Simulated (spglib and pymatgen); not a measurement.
**PrMgNi₄ in F-43m**

```cif
data_Mg4Ni16Pr4
_chemical_formula_sum 'Pr4 Mg4 Ni16'
_space_group_name_H-M_alt 'F-43m'
_space_group_IT_number 216
_space_group_name_Hall 'F -4 2 3'
_cell_length_a 7.04867
_cell_length_b 7.04867
_cell_length_c 7.04867
_cell_angle_alpha 90.000
_cell_angle_beta 90.000
_cell_angle_gamma 90.000
loop_
_atom_site_label
_atom_site_type_symbol
_atom_site_symmetry_multiplicity
_atom_site_Wyckoff_symbol
_atom_site_fract_x
_atom_site_fract_y
_atom_site_fract_z
_atom_site_occupancy
Pr1 Pr 4 b 0.50000 0.50000 0.50000 1
Mg1 Mg 4 c 0.25000 0.25000 0.25000 1
Ni1 Ni 16 e 0.87673 0.87673 0.87673 1
```

### Question
What layers does a cut along (211) meet, and what is the surface unit cell?

### Answer
Surface mesh 4.984 Å × 12.209 Å, angle 90.0°, area 60.85 Å². The stacking repeats (up to a lateral shift) every 1.439 Å. Layers (atoms within 0.1 Å grouped), per mesh:

| layer | height (Å) | atoms | gap to next (Å) |
|---|---|---|---|
| 1 | 0.00 | Pr Mg Ni2 | 0.70 |
| 2 | 0.71 | Ni2 | 0.73 |

Coordinates from mp-13436 of the Materials Project (computed, not measured). By spglib and pymatgen, symprec 0.01 Å.
